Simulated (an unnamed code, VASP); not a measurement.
**Zr3B in two plane-wave programs**

One calculation is typed for both programs; each brings its own data sets. How far apart do they land? The cell is generated by rule, not measured, and may not be a known phase. The cell is taken from a series of runs on this material, whose earlier steps may have relaxed, scaled, displaced or heated it; both programs get it as it stands.

Method: plane waves, with VASP 6.6.1 beside it; PBE, in the unnamed code.

The structure was built from a prototype and need not be the compound's stable phase.

**1. Starting point**

It takes space group Pm-3m (No. 221, cubic). Conventional cell: a = 4.158 Å, b = 4.158 Å, c = 4.158 Å, α = 90.00°, β = 90.00°, γ = 90.00°. Zr has 4 B at 2.94 Å and 8 Zr at 2.94 Å nearest. B has 12 Zr at 2.94 Å nearest. Farther neighbours are not listed.

**2. The unnamed code: relaxation of cell and atoms, PBE**

The unnamed code runs on its default PAW (the set named soft_2) files.

The relaxed volume is the usual yardstick between codes: in a stiff, nearly cubic crystal its relative difference is about their pressure difference at one cell divided by the bulk modulus.

input.yaml reads:

```yaml
crystal:
  lattice:
    - [4.1575265149, 0.0, 0.0]
    - [0.0, 4.1575265149, 0.0]
    - [0.0, 0.0, 4.1575265149]
  atoms:
    - { symbol: Zr, position: [0.0, 0.5, 0.5] }
    - { symbol: Zr, position: [0.5, 0.0, 0.5] }
    - { symbol: Zr, position: [0.5, 0.5, 0.0] }
    - { symbol: B, position: [0.0, 0.0, 0.0] }
kpoints:
  mp_grid: { grid: [10, 10, 10] }
hamiltonian:
  xc: pbe
scf:
  occupations: { method: gaussian, width: 0.1 }
output:
  forces: true
  stress: true
  eigenvalues: true
  write_density: true
  write_potential: true
  elf: true
  volumetric_format: npy
relax:
  adjacent_minimum: "off"
  f_tol: 0.005
  max_steps: 80
  cell: { stress_tol: 0.05 }
```

Launch:

```bash
$ dft run input.yaml --threads 2 --pin off --max-ram 5120MiB --backend cpu --events-out ev --progress --plain --runs-dir out
```

Numbers of over 12 decimals in the logs are rounded to 6 here.

What it wrote:

```text
Engine: dft, x86_64-unknown-linux-gnu
Pseudopotentials: kind: paw
Pseudopotential: Zr, paw, valence charge 12, recommended cutoff 420 eV (normal), Zr.paw
Pseudopotential: B, paw, valence charge 3, recommended cutoff 420 eV (normal), B.paw
Functional definition: PBE
  parameter kappa = 0.804
  parameter beta = 0.066725
  exchange = pbe_x(kappa = kappa, mu = beta*pi^2/3)
  correlation = pbe_c(beta = beta)
Crystal: 4 atoms, lattice volume = 71.863 Å³
Basis set: ecut = 420 eV, 1365 PW (Γ), exchange–correlation on 60×60×60 points (8 copies of the dense FFT grid, shifted against one another)
Bands: 24, of which v1, the nominal top of the filled ones, is band 20 counted from 1 (19 counted from 0)
Symmetry: 48 space group operations
Space group: Pm-3m (ITA 221), of the structure as read, at distance tolerance 4.2e-5 Å
k-points: 56 of 1000
Non-local potential: Zr, projectors of the file, l = 0: 3, l = 1: 2, l = 2: 2, l = 3: 2
Non-local potential: B, projectors of the file, l = 0: 2, l = 1: 2, l = 2: 1
PAW form: soft (Blöchl's): semilocal exchange-correlation on the pseudo side does not see the compensation charge
PAW one-centre angular grid: Zr, 590 points (default); XC on 64 Gauss nodes
PAW one-centre angular grid: B, 110 points (default); XC on 64 Gauss nodes
Initial density: superposition of atomic densities (neutral atoms: chi_scale 0, normalization atom), corrected by the library's trained network
Initial wavefunctions: pseudopotential atomic-orbital guess
Functional: x = pbe(κ = 0.804, μ = 0.219515), c = pbe(β = 0.066725)
SCF iter   1: F=—  HF=-12706.582271 eV  |F-HF|=—  |Δ(HF+E_count)|=         —  Δρ=3.67e-3  dr2=1.16e-2  ethr=1.77e-3  ⟨swp⟩=4.1  Hψ=4783  notcnv=0
preconditioner: auto → Kerker (q_TF=auto, 2.464 Å⁻¹)  [metal: Δε(μ)=0.019 eV  Ē_g=3.885 eV  σ=0.100 eV  W_gap=0.11  n_scr=18 (ndim 8)  ℏωp=17.0 eV  f_vac=0.000  D(μ)=2.99/eV (n_scr^D=26)]
SCF iter   2: F=—  HF=-12706.581494 eV  |F-HF|=—  |Δ(HF+E_count)|=   7.77e-4  Δρ=2.25e-3  dr2=4.68e-3  ethr=2.96e-5  ⟨swp⟩=1.9  Hψ=2164  notcnv=0
SCF iter   3: F=—  HF=-12706.580624 eV  |F-HF|=—  |Δ(HF+E_count)|=   8.71e-4  Δρ=2.89e-4  dr2=6.09e-5  ethr=1.20e-5  ⟨swp⟩=2.1  Hψ=1676  notcnv=0
SCF iter   4: F=—  HF=-12706.580597 eV  |F-HF|=—  |Δ(HF+E_count)|=   2.70e-5  Δρ=1.03e-4  dr2=3.80e-6  ethr=1.56e-7  ⟨swp⟩=2.2  Hψ=2026  notcnv=0
iter 5 did not close the SCF: its close was put off for the readings that it lacked (scf_convergence_deferred on its scf_iter line)
SCF iter   5: F=-12706.580597 eV  HF=-12706.580597 eV  |F-HF|=1.97e-8  |Δ(HF+E_count)|=   6.97e-7  Δρ=1.16e-5  dr2=5.09e-8  ethr=9.74e-9  ⟨swp⟩=2.4  Hψ=2058  notcnv=0
SCF iter   6: F=-12706.580597 eV  HF=-12706.580597 eV  |F-HF|=1.28e-9  |Δ(HF+E_count)|=   2.37e-8  Δρ=2.11e-6  dr2=3.67e-9  ethr=1.31e-10  ⟨swp⟩=5.9  Hψ=8089  notcnv=0
the search or the solves at the SCF's close seem to have found levels that the self-consistency loop had missed (the run counts 2). By its estimate they hold under 1e-12 electrons; where the run keeps them, the occupations were computed again with them
SCF 1 converged in 6 iterations: F = -12706.580597 eV  dr2 = 3.67e-9
  greatest PAW one-centre occupation: 0.996 electrons in one spin orbital (limit 2), on the Zr atom at site 2 (counted from 0), in its partial waves of l = 0
relax step   1: F+E_penalty+E_count = -12706.58059731 eV  Δ(F+E_penalty+E_count) = +0.000e0 eV  max|allowed force component| = 1.060e-28 eV/Å  Δτ_max = 0.0000 Å  P = -0.335 GPa  Ω = 71.863 Å³  (6 SCF iters, dr2 threshold 1.00e-7 eV, accepted)
[...]
relax step   2: F+E_penalty+E_count = -12706.57985479 eV  Δ(F+E_penalty+E_count) = +7.425e-4 eV  max|allowed force component| = 2.107e-29 eV/Å  Δτ_max = 0.0000 Å  P = +0.779 GPa  Ω = 71.160 Å³  energy of the carried Pulay correction = +2.133e-4 eV  (4 SCF iters, dr2 threshold 2.80e-7 eV, rejected (line search))
[...]
relax step   3: F+E_penalty+E_count = -12706.58088638 eV  Δ(F+E_penalty+E_count) = -2.891e-4 eV  max|allowed force component| = 1.913e-29 eV/Å  Δτ_max = 0.0000 Å  P = -0.003 GPa  Ω = 71.650 Å³  energy of the carried Pulay correction = +6.433e-5 eV  (6 SCF iters, accepted)
[...]
relax step   4: F+E_penalty+E_count = -12706.58081460 eV  Δ(F+E_penalty+E_count) = +7.178e-5 eV  max|allowed force component| = 2.186e-29 eV/Å  Δτ_max = 0.0000 Å  P = -0.004 GPa  Ω = 71.650 Å³  stress off target by 3.79e-3 GPa  SCF on the basis re-selected at this cell (its energy is not comparable with the rows above)  (3 SCF iters)
basis re-selected at this cell: Δ(F+E_penalty+E_count) = +7.178e-5 eV, ΔP = -0.001 GPa vs the last step (what re-selecting the basis moved, of the pressure what is left beyond the Pulay correction that the steps carried, after the strain that the cell walked since its last selection, with what the two solves' SCF thresholds leave and, on support functions, any second-order correction that the steps lacked; it is no m [...]
SCF converged after 3 iterations
Free energy (F): -12706.580815 eV
Harris-Foulkes:  -12706.580815 eV  (|F-HF|=5.46e-12)
Internal energy: -12706.566270 eV  (E = F + TS)
E sigma→0 (E₀):  -12706.573542 eV
Entropy (-TS):   -0.014544 eV (-3.636 meV/atom)
Fermi energy:    14.594006 eV
--- Per-component energies (eV) ---
  E_band       = -234.235388
  E_kinetic    = 1047.980619
  E_local      = -1901.529380  (includes V_loc(G=0)·N_el)
  E_nonlocal   = 255.097998
  E_hartree    = 610.562182
  E_xc         = -517.418452
  E_vxc        = -611.639822  (∫ρ·V_xc dr)
  E_paw        = -8941.695422  (= ΣΔE_a)
  E_vpaw       = -245.269349  (= ΣTr[D̂ρ^β])
  E_aug_tail   = 0.000072  (compensation charges beyond the density's cutoff)
  E_ewald      = -3259.563888
  E_smearing   = -0.014544  (= −TS)
  E_closure    = -0.000000  (closes the sum)
  Σ components = -12706.580815   (vs F -12706.580815, Δ=0.00e0)
--- Forces (eV/Å), atoms counted from 1 ---
  atom   1  Zr     0.00000000     0.00000000     0.00000000
  atom   2  Zr     0.00000000     0.00000000     0.00000000
  atom   3  Zr    -0.00000000     0.00000000     0.00000000
  atom   4  B     -0.00000000    -0.00000000    -0.00000000
  max |Σ_I F_I| component: 4.72e-29 eV/Å
--- Stress (GPa, compression-positive) ---
       -0.003790       0.000000      -0.000000
        0.000000      -0.003790       0.000000
       -0.000000       0.000000      -0.003790
  P = ⅓ Tr σ = -0.0038 GPa (-0.038 kbar)
--- Band table (eV; the first three rows and the last of 56) ---
  k-point 0: bands = [... 16 lower, 12.5964, 12.5964, 12.5964, 14.9242, 14.9242, 14.9242, 17.5686, 17.5686]
  k-point 1: bands = [... 16 lower, 12.6327, 12.6395, 12.6456, 14.8512, 14.8512, 14.8750, 17.4369, 17.8097]
  k-point 2: bands = [... 16 lower, 12.7057, 12.7604, 13.0219, 14.7781, 14.7781, 14.9113, 17.0980, 18.3610]
  k-point 55: bands = [... 16 lower, 13.6569, 13.6569, 13.6569, 15.4128, 15.4128, 15.4128, 17.1901, 17.2140]
--- Relaxed structure (3 steps of the walk, 2 accepted, 1 SCFs on fresh bases) ---
  F+E_penalty+E_count = -12706.58081460 eV   max|allowed force component| = 2.186e-29 eV/Å   (the final SCF, on the basis selected at the relaxed cell)
  cell:  # Å, volume = 71.6503 Å³
    - [4.153421, 0, 0]
    - [0, 4.153421, 0.0]
    - [0, 0.0, 4.153421]
  atoms:
    - { symbol: Zr, position: [0, 0.500000, 0.500000] }
    - { symbol: Zr, position: [0.500000, 0, 0.500000] }
    - { symbol: Zr, position: [0.500000, 0.500000, 0] }
    - { symbol: B, position: [0, 0, 0] }
```

Run time: 15 s. Hardware: 2 threads of Intel Xeon Platinum 8375C at 2.90GHz (Ice Lake), shared host; peak memory 0.48 GiB.

**3. VASP: relaxation of cell and atoms, PBE**

The same cell, functional, mesh and smearing now go to VASP, with its own data sets.

Lines of VASP's logs that name or quote its potential files are left out.

INCAR reads:

```
SYSTEM = Zr3B
PREC = Accurate
ENCUT = 500
EDIFF = 1E-07
NELM = 120
ISMEAR = 0
SIGMA = 0.1
LREAL = .FALSE.
ALGO = Normal
GGA = PE
NBANDS = 25
LASPH = .TRUE.
LORBIT = 11
LWAVE = .FALSE.
LCHARG = .FALSE.
ISIF = 3
IBRION = 2
NSW = 80
EDIFFG = -0.005
GGA_COMPAT = .FALSE.
NELMIN = 4
```

POSCAR reads:

```
Zr3B
1.0
    4.1575270000      0.0000000000      0.0000000000
    0.0000000000      4.1575270000      0.0000000000
    0.0000000000      0.0000000000      4.1575270000
Zr B
3 1
Direct
    0.0000000000      0.5000000000      0.5000000000
    0.5000000000      0.0000000000      0.5000000000
    0.5000000000      0.5000000000      0.0000000000
    0.0000000000      0.0000000000      0.0000000000
```

KPOINTS reads:

```
Automatic mesh
0
Gamma
10 10 10
0 0 0
```

PAW data sets: Zr_sv and B (PBE family, release 64).

Launch:

```bash
$ mpirun -np 1 vasp_std
```

What it wrote:

```text
[banner, memory and clock lines left out]
running    1 mpi-ranks, on    1 nodes
 distrk:  each k-point on    1 cores,    1 groups
 distr:  one band on    1 cores,    1 groups

 POSCAR found type information on POSCAR ZrB
 POSCAR found :  2 types and       4 ions
 LDA part: xc-table for (Slater+PW92), standard interpolation
 POSCAR, INCAR and KPOINTS ok, starting setup
 FFT: planning ... GRIDC
 FFT: planning ... GRID_SOFT
 FFT: planning ... GRID
 WAVECAR not read
 entering main loop
       N       E                     dE             d eps       ncg     rms          rms(c)
DAV:   1     0.364969331860E+03    0.36497E+03   -0.20611E+04  2800   0.151E+03
DAV:   2    -0.277426836001E+01   -0.36774E+03   -0.36280E+03  3200   0.435E+02
DAV:   3    -0.316423273961E+02   -0.28868E+02   -0.28431E+02  5158   0.882E+01
DAV:   4    -0.330339150027E+02   -0.13916E+01   -0.13881E+01  3863   0.198E+01
DAV:   5    -0.330726726470E+02   -0.38758E-01   -0.38746E-01  4387   0.296E+00    0.229E+01
DAV:   6    -0.315151203891E+02    0.15576E+01   -0.83142E+00  3230   0.125E+01    0.973E+00
DAV:   7    -0.314074167665E+02    0.10770E+00   -0.98729E-01  4179   0.473E+00    0.407E+00
DAV:   8    -0.314125985396E+02   -0.51818E-02   -0.10245E-01  3820   0.214E+00    0.817E-01
DAV:   9    -0.314164748414E+02   -0.38763E-02   -0.25266E-02  4175   0.867E-01    0.327E-01
DAV:  10    -0.314163781781E+02    0.96663E-04   -0.42525E-03  3383   0.380E-01    0.711E-02
DAV:  11    -0.314163797944E+02   -0.16164E-05   -0.35401E-04  4623   0.112E-01    0.147E-02
DAV:  12    -0.314163776854E+02    0.21091E-05   -0.73491E-06  3855   0.144E-02    0.812E-03
DAV:  13    -0.314163758622E+02    0.18231E-05   -0.82261E-07  3942   0.752E-03    0.290E-03
DAV:  14    -0.314163754250E+02    0.43727E-06   -0.36065E-07  2975   0.297E-03    0.994E-04
DAV:  15    -0.314163753541E+02    0.70901E-07   -0.36416E-08  2189   0.146E-03
   1 F= -.31416375E+02 E0= -.31409090E+02  d E =-.314164E+02
 curvature:   0.00 expect dE= 0.000E+00 dE for cont linesearch  0.000E+00
 trial: gam= 0.00000 g(F)=  0.000E+00 g(S)=  0.442E-03 ort = 0.000E+00 (trialstep = 0.100E+01)
 search vector abs. value=  0.442E-03
 bond charge predicted
       N       E                     dE             d eps       ncg     rms          rms(c)
DAV:   1    -0.314208702702E+02   -0.44948E-02   -0.15681E-01  2832   0.344E+00    0.736E-01
DAV:   2    -0.314171942193E+02    0.36761E-02   -0.17535E-02  3371   0.980E-01    0.236E-01
DAV:   3    -0.314162171565E+02    0.97706E-03   -0.37994E-03  4103   0.418E-01    0.120E-01
DAV:   4    -0.314163076992E+02   -0.90543E-04   -0.58013E-04  4203   0.774E-02    0.582E-02
DAV:   5    -0.314164071025E+02   -0.99403E-04   -0.28079E-04  4635   0.787E-02    0.303E-02
DAV:   6    -0.314164077652E+02   -0.66268E-06   -0.11067E-05  3689   0.171E-02    0.258E-02
DAV:   7    -0.314164166417E+02   -0.88766E-05   -0.71408E-06  3721   0.239E-02    0.597E-03
DAV:   8    -0.314164161109E+02    0.53083E-06   -0.11752E-06  3149   0.539E-03    0.290E-03
DAV:   9    -0.314164160179E+02    0.93030E-07   -0.46614E-08  1823   0.154E-03
   2 F= -.31416416E+02 E0= -.31409132E+02  d E =-.406638E-04
 trial-energy change:   -0.000041  1 .order   -0.000034   -0.000442    0.000373
 step:   0.5537(harm=  0.5419)  dis= 0.00000  next Energy=   -31.416499 (dE=-0.123E-03)
 bond charge predicted
       N       E                     dE             d eps       ncg     rms          rms(c)
DAV:   1    -0.314173829632E+02   -0.96685E-03   -0.31195E-02  2816   0.153E+00    0.327E-01
DAV:   2    -0.314166716820E+02    0.71128E-03   -0.35216E-03  3384   0.438E-01    0.106E-01
DAV:   3    -0.314164793135E+02    0.19237E-03   -0.75769E-04  4044   0.187E-01    0.533E-02
DAV:   4    -0.314164898992E+02   -0.10586E-04   -0.11631E-04  4225   0.346E-02    0.255E-02
DAV:   5    -0.314164992963E+02   -0.93971E-05   -0.60718E-05  4608   0.368E-02    0.141E-02
DAV:   6    -0.314164989001E+02    0.39627E-06   -0.26318E-06  3678   0.843E-03    0.114E-02
DAV:   7    -0.314164967888E+02    0.21112E-05   -0.16608E-06  3604   0.110E-02    0.208E-03
DAV:   8    -0.314164968628E+02   -0.73920E-07   -0.16732E-07  2369   0.204E-03
   3 F= -.31416497E+02 E0= -.31409212E+02  d E =-.121509E-03
 curvature:  -0.27 expect dE=-0.335E-09 dE for cont linesearch -0.335E-09
 trial: gam= 0.00000 g(F)=  0.139E-65 g(S)=  0.124E-08 ort =-0.739E-06 (trialstep = 0.911E+00)
 search vector abs. value=  0.134E-08
 reached required accuracy - stopping structural energy minimisation
```

From OUTCAR (step 3):

```text
ion  position               nearest neighbor table
   1  0.000  0.500  0.500-   2 2.94   3 2.94   4 2.94   3 2.94   4 2.94   2 2.94   4 2.94   4 2.94
                             2 2.94   3 2.94   3 2.94   2 2.94
   2  0.500  0.000  0.500-   1 2.94   3 2.94   4 2.94   3 2.94   4 2.94   1 2.94   3 2.94   3 2.94
                             1 2.94   4 2.94   4 2.94   1 2.94
   3  0.500  0.500  0.000-   1 2.94   2 2.94   4 2.94   1 2.94   2 2.94   2 2.94   4 2.94   2 2.94
                             1 2.94   4 2.94   1 2.94   4 2.94
   4  0.000  0.000  0.000-   1 2.94   2 2.94   3 2.94   1 2.94   2 2.94   1 2.94   3 2.94   1 2.94
                             2 2.94   3 2.94   2 2.94   3 2.94

  LATTYP: Found a simple cubic cell.
 ALAT       =     4.1575270000

 Subroutine GETGRP returns: Found 48 space group operations
 (whereof 48 operations were pure point group operations)

The static configuration has the point symmetry O_h .

 Found     56 irreducible k-points:

   k-points           NKPTS =     56   k-points in BZ     NKDIM =     56   number of bands    NBANDS=     25

   dimension x,y,z NGX =    30 NGY =   30 NGZ =   30
   dimension x,y,z NGXF=    60 NGYF=   60 NGZF=   60

   ENCUT  =  500.0 eV  36.75 Ry    6.06 a.u.   7.58  7.58  7.58*2*pi/ulx,y,z

   NELECT =      39.0000    total number of electrons

 k-points in reciprocal lattice and weights: Automatic mesh
   0.00000000  0.00000000  0.00000000       0.001
   0.10000000  0.00000000  0.00000000       0.006
   0.20000000  0.00000000  0.00000000       0.006
   0.30000000  0.00000000  0.00000000       0.006
   0.40000000  0.00000000  0.00000000       0.006
   0.50000000  0.00000000  0.00000000       0.003
   0.10000000  0.10000000  0.00000000       0.012
   0.20000000  0.10000000  0.00000000       0.024
   0.30000000  0.10000000  0.00000000       0.024
[...]
0.50000000  0.50000000  0.40000000       0.006
   0.50000000  0.50000000  0.50000000       0.001

 average (electrostatic) potential at core
       1 -73.8093       2 -73.8093       3 -73.8093       4 -23.7017

 E-fermi :   9.3793

 k-point     1 :       0.0000    0.0000    0.0000
  band No.  band energies     occupation
    ...
     15       7.3019      2.00000
     16       7.3019      2.00000
     17       7.3862      2.00000
     18       7.3862      2.00000
     19       7.3862      2.00000
     20       9.7075      0.00000
     21       9.7075      0.00000
     22       9.7075      0.00000
     23      12.3526      0.00000
     24      12.3526      0.00000
    ...

 k-point     2 :       0.1000    0.0000    0.0000
  band No.  band energies     occupation
    ...
     15       7.1659      2.00000
     16       7.4222      2.00000
     17       7.4222      2.00000
     18       7.4293      2.00000
     19       7.4322      2.00000
     20       9.6350      0.00030
     21       9.6350      0.00030
     22       9.6584      0.00008
     23      12.2211      0.00000
     24      12.5933      0.00000
    ...

 k-point     3 :       0.2000    0.0000    0.0000
  band No.  band energies     occupation
    ...
     15       6.7567      2.00000
     16       7.4944      2.00000
     17       7.4944      2.00000
     18       7.5502      2.00000
     19       7.8082      2.00000
     20       9.5628      0.00944
     21       9.5628      0.00944
     22       9.6950      0.00001
     23      11.8828      0.00000
     24      13.1437      0.00000
    ...

  Total        0.0001849      0.0001849      0.0001849      0.0000000     -0.0000000     -0.0000000
  in kB        0.0041310      0.0041310      0.0041310      0.0000000     -0.0000000     -0.0000000
  external PRESSURE =       0.0041310 kB  Pullay stress =       0.0000000 kB

  energy-cutoff  :      500.00
  volume of cell :       71.70
      direct lattice vectors                 reciprocal lattice vectors
     4.154459199  0.000000000  0.000000000     0.240705216 -0.000000000 -0.000000000
     0.000000000  4.154459199 -0.000000000    -0.000000000  0.240705216  0.000000000
     0.000000000 -0.000000000  4.154459199    -0.000000000  0.000000000  0.240705216

 POSITION                                       TOTAL-FORCE (eV/Angst)
 -----------------------------------------------------------------------------------
      0.00000      2.07723      2.07723         0.000000     -0.000000      0.000000
      2.07723      0.00000      2.07723        -0.000000     -0.000000      0.000000
      2.07723      2.07723      0.00000        -0.000000      0.000000      0.000000
      0.00000      0.00000      0.00000        -0.000000      0.000000      0.000000
 -----------------------------------------------------------------------------------
    total drift:                                0.000000      0.000000     -0.000000

  FREE ENERGIE OF THE ION-ELECTRON SYSTEM (eV)
  ---------------------------------------------------
  free  energy   TOTEN  =       -31.4164968628 eV

  energy  without entropy=      -31.4019264301  energy(sigma->0) =      -31.40921165

 reached required accuracy - stopping structural energy minimisation

 total charge
# of ion       s       p       d       tot
------------------------------------------
    1        2.229   5.952   1.838  10.019
    2        2.229   5.952   1.838  10.019
    3        2.229   5.952   1.838  10.019
    4        0.639   0.858   0.000   1.497
--------------------------------------------------
tot          7.324  18.716   5.515  31.555

[... 3 further parts left out ...]
```

This run has no spin polarisation. Its electron count is odd, so without a moment it is a metal by construction. The run keeps the 48 symmetry operations of its start, so it cannot find a distortion of lower symmetry.

**4. Side by side**

Known differences besides the potentials themselves: the cutoff is 420 eV in the unnamed code and 500 eV in VASP; the unnamed code adds a Pulay correction to the stress that steers its cell, VASP none. Total energies have different zeros and are not compared.

Compared:

| quantity | unnamed code | VASP | difference |
| --- | --- | --- | --- |
| volume (Å³) | 71.65 | 71.70 | -0.07 % |
| edge a after relaxation, in the typed setting (Å) | 4.153 | 4.154 | -0.03 % |

**5. Outcome**

| Property | Result |
| --- | --- |
| difference in volume (relaxation of cell and atoms, PBE) | -0.075 % |

What this shows: The difference in volume is -0.075 % (relaxation of cell and atoms, PBE), within the 1.2 % picked in this series as the mark of a large difference, as far as the stopping tolerances let one tell. 2 further pairs of this series are not shown here. How closely two codes agree says nothing of how well the functional describes the real material.

[Lines on the potential files, build, host, timing and source positions are cut from VASP's logs without a mark.]

[Logs are printed without paths, hosts, clocks, repeated set-up lines and the standing remarks that a program may print on its own settings, such as how far it seeks lower states.]

[Hosts, paths, dates, database ids (printed as entryN), source tags and the programs' standing remarks are cut or masked in the printed files.]

[VASP runs that did not converge can be left out without a line of their own.]
